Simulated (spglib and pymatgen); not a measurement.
```cif
data_Lu4O16P4
_chemical_formula_sum 'Lu4 P4 O16'
_space_group_name_H-M_alt 'I41/a :1'
_space_group_IT_number 88
_space_group_name_Hall 'I 4bw -1bw'
_cell_length_a 4.77948
_cell_length_b 4.77948
_cell_length_c 11.04810
_cell_angle_alpha 90.000
_cell_angle_beta 90.000
_cell_angle_gamma 90.000
loop_
_space_group_symop_operation_xyz
  'x, y, z'
  '-y, x+1/2, z+1/4'
  '-x+1/2, -y+1/2, z+1/2'
  'y+1/2, -x, z+3/4'
  '-x, -y+1/2, -z+1/4'
  'y, -x, -z'
  'x+1/2, y, -z+3/4'
  '-y+1/2, x+1/2, -z+1/2'
  'x+1/2, y+1/2, z+1/2'
  '-y+1/2, x, z+3/4'
  '-x, -y, z'
  'y, -x+1/2, z+1/4'
  '-x+1/2, -y, -z+3/4'
  'y+1/2, -x+1/2, -z+1/2'
  'x, y+1/2, -z+1/4'
  '-y, x, -z'
loop_
_atom_site_label
_atom_site_type_symbol
_atom_site_symmetry_multiplicity
_atom_site_Wyckoff_symbol
_atom_site_fract_x
_atom_site_fract_y
_atom_site_fract_z
_atom_site_occupancy
Lu1 Lu 4 a 0.00000 0.00000 0.00000 1
P1 P 4 b 0.00000 0.00000 0.50000 1
O1 O 16 f 0.25563 0.36794 0.07442 1
```

### Question
State what symmetry allows for the dielectric, piezoelectric and elastic tensors.

### Answer
```
Item                                                                                              Value
------------------------  -----------------------------------------------------------------------------
Point group                                                                                         4/m
Centre of inversion                                                                                 yes
Chiral (Sohncke) group                                                                               no
Spontaneous polarisation                                                                      forbidden
Dielectric tensor                                                 2 independent; non-zero ε11, ε22, ε33
Piezoelectric tensor                                                                           all zero
Elastic tensor            7 independent; non-zero C11, C12, C13, C16, C22, C23, C26, C33, C44, C55, C66
```

(Cartesian frame: a along x, b in the xy plane; Voigt indices.)

Coordinates from mp-555586 of the Materials Project (computed, not measured). Analysis: spglib and pymatgen, 0.01 Å.
